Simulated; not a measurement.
Potential energy curve for SH, doublet.

Computed with: UHF/cc-pVDZ; UMP2 = MP2 on UHF/cc-pVDZ, frozen core; UCCSD = CCSD on UHF/cc-pVDZ, frozen core; UCCSD(T) = CCSD(T) on UHF/cc-pVDZ, frozen core; CASSCF(7,5)/cc-pVDZ; MRCISD+Q = FIC MRCISD+Q on CASSCF(7,5)/cc-pVDZ, frozen core; NEVPT2 = unnamed code with SC NEVPT2 on CASSCF(7,5)/cc-pVDZ, frozen core; NEVPT4(SD) = FIC NEVPT4(SD) on CASSCF(7,5)/cc-pVDZ, frozen core; UCCSDT = CCSDT on UHF/cc-pVDZ, frozen core; UCCSDT(Q) = CCSDT(Q) on UHF/cc-pVDZ, frozen core; UKS-B3LYP = unrestricted B3LYP/cc-pVDZ; UKS-CAM-B3LYP = unrestricted CAM-B3LYP/cc-pVDZ; UKS-PBE = unrestricted PBE/cc-pVDZ; FCI = full CI/cc-pVDZ, frozen core.

All curves are set to zero at 1.35 Å and compared with full CI in the same basis at 1.35, 1.39, 1.42, 1.46, 1.55, 1.65, 1.82, 2.00, 2.25, 2.42, 2.66, 2.96, 3.25, 3.65, 4.13, 4.74 Å.

Task: Which method stays most parallel to full CI over these points, and which least?

Result: UCCSDT(Q) has the smallest spread and UHF the largest. In order (kJ/mol): UCCSDT(Q) 0.32, UCCSDT 1.07, MRCISD+Q 1.52, NEVPT4(SD) 2.02, NEVPT2 6.88, UCCSD(T) 10.88, UCCSD 17.46, UKS-CAM-B3LYP 27.53, UKS-B3LYP 30.66, CASSCF(7,5) 35.64, UKS-PBE 37.48, UMP2 59.53, UHF 108.94.

Errors against full CI at some of the points (kJ/mol):

```tsv
method	1.65 Å	2.00 Å	2.66 Å	3.25 Å	4.74 Å
UCCSDT(Q)	0.0	0.1	-0.2	0.0	-0.2
UCCSDT	0.1	0.4	0.5	0.3	-0.4
MRCISD+Q	0.1	-0.1	-1.1	-1.4	-1.5
NEVPT4(SD)	-0.3	-0.7	-1.6	-1.9	-2.0
NEVPT2	-2.6	-4.7	-6.2	-6.5	-6.9
UCCSD(T)	0.6	4.1	8.4	1.5	-0.7
UCCSD	2.2	9.4	7.7	-1.2	-3.6
UKS-CAM-B3LYP	2.6	19.2	25.0	25.4	27.5
UKS-B3LYP	-2.1	7.1	22.7	25.9	28.6
CASSCF(7,5)	-8.0	-18.9	-32.0	-34.9	-35.6
UKS-PBE	-7.5	-3.4	21.8	26.5	29.6
UMP2	9.2	49.2	5.5	-7.8	-10.4
UHF	16.4	10.0	-65.1	-81.5	-84.8
```

The scan ran from 1.03 to 5.33 Å; beyond the distances shown full CI changes its symmetry label. The unrestricted determinant behind UHF, UMP2, UCCSD, UCCSD(T), UCCSDT, UCCSDT(Q) is spin-contaminated at 1.82 to 4.74 Å (<S²> up to 1.8, against 0.75 for a pure doublet). The unrestricted determinant behind UKS-B3LYP, UKS-CAM-B3LYP, UKS-PBE is spin-contaminated at 2.25 to 4.74 Å (<S²> up to 1.8, against 0.75 for a pure doublet).
